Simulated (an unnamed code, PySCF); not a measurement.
Reaction: CHF3 (SMILES FC(F)F) → CF3 (SMILES F[C](F)F, doublet) + H (doublet) (the C-H bond breaks)
Each species at its own B3LYP-D3(BJ)/def2-TZVP minimum (unnamed code).

Total energies in hartree (unnamed code). UHF or UKS for unpaired electrons; spin-orbit terms are left out. Correlated methods leave the cores frozen. No relativity. Where a partner has so few electrons that a lower coupled-cluster level is exact, that level stands in.

```csv
species,HF/cc-pVTZ,CCSD(T)/cc-pVTZ,HF/cc-pVQZ,CCSD(T)/cc-pVQZ,CCSD(T)/cc-pVDZ,CCSDT(Q)/cc-pVDZ
1: CHF3 (SMILES FC(F)F),-336.90522,-337.85191,-336.93258,-337.95980,-337.50634,-337.50830
"2: CF3 (SMILES F[C](F)F, doublet)",-336.26346,-337.17295,-336.29109,-337.27925,-336.83424,-336.83638
3: H (doublet),-0.49981,-0.49981,-0.49995,-0.49995,-0.49928,-0.49928
```

Problem. Work out the bond dissociation energy (enthalpy at 298 K, ideal-gas terms from PySCF's Hessians at B3LYP-D3(BJ)/def2-TZVP) in kcal/mol: take Hartree-Fock from cc-pVQZ, extrapolate the CCSD(T) correlation energy as X^-3 (X = 3, 4), and add CCSDT(Q) - CCSD(T) in cc-pVDZ. The further terms named in the bracket sum to -0.01076 hartree. 1 hartree = 627.51 kcal/mol.

Solution. 
Species 1: correlation (64·(-1.02722) - 27·(-0.94669))/37 = -1.08599; step -0.00196; E1 = -336.93258 + (-1.08599) + (-0.00196) = -338.02053
Species 2: correlation (64·(-0.98816) - 27·(-0.90949))/37 = -1.04557; step -0.00214; E2 = -336.29109 + (-1.04557) + (-0.00214) = -337.33880
Species 3: correlation (64·(0.00000) - 27·(0.00000))/37 = 0.00000; step +0.00000; E3 = -0.49995 + (0.00000) + (+0.00000) = -0.49995
-1·E1 +1·E2 +1·E3 -0.01076 = 0.17102 hartree = 107.3 kcal/mol. From measured enthalpies of formation at 298 K: 106.5 kcal/mol (Active Thermochemical Tables 1.112 (ions: stationary electron), as tabulated in the package chemicals). The calculations leave out spin-orbit terms. The composite differs from it by +0.8 kcal/mol; core, relativistic and spin-orbit terms are not in it.
